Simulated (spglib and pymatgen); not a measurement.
Simulated powder pattern, Cu Kα1, λ = 1.54056 Å (kinematic, ideal powder, no thermal factors, no anomalous dispersion; the 14 strongest lines at most, above 1 %, up to 2θ = 90°):

```tsv
2θ (°)	I/Imax (%)
24.33	33
29.76	100
34.15	17
35.57	24
37.97	9.6
42.37	13
51.38	15
51.98	18
53.01	26
58.45	15
62.06	9.7
63.14	15
63.60	12
88.38	6.4
```

Problem. To which candidate does the pattern belong?
A. SnO2, Imma (No. 74), a = 6.4978 Å, b = 6.8289 Å, c = 6.8280 Å, α = β = γ = 90.00°
B. Hf3Sn, I4/mmm (No. 139), a = b = 4.2967 Å, c = 9.3907 Å, α = β = γ = 90.00°
C. SnSe, Pnma (No. 62), a = 11.9859 Å, b = 4.2993 Å, c = 4.2789 Å, α = β = γ = 90.00°
D. SnO2, Pbcn (No. 60), a = 4.7351 Å, b = 5.7509 Å, c = 5.2471 Å, α = β = γ = 90.00°

Solution. D, SnO2, Pbcn (No. 60), a = 4.7351 Å, b = 5.7509 Å, c = 5.2471 Å, α = β = γ = 90.00°

Other candidates: Hf3Sn, DFT-relaxed, Materials Project mp-1184633; SnSe, DFT-relaxed, Materials Project mp-1179336; SnO2, DFT-relaxed, Materials Project mp-1041584.

Structure: Materials Project mp-12978, relaxed with DFT. By spglib and pymatgen, symprec 0.01 Å.
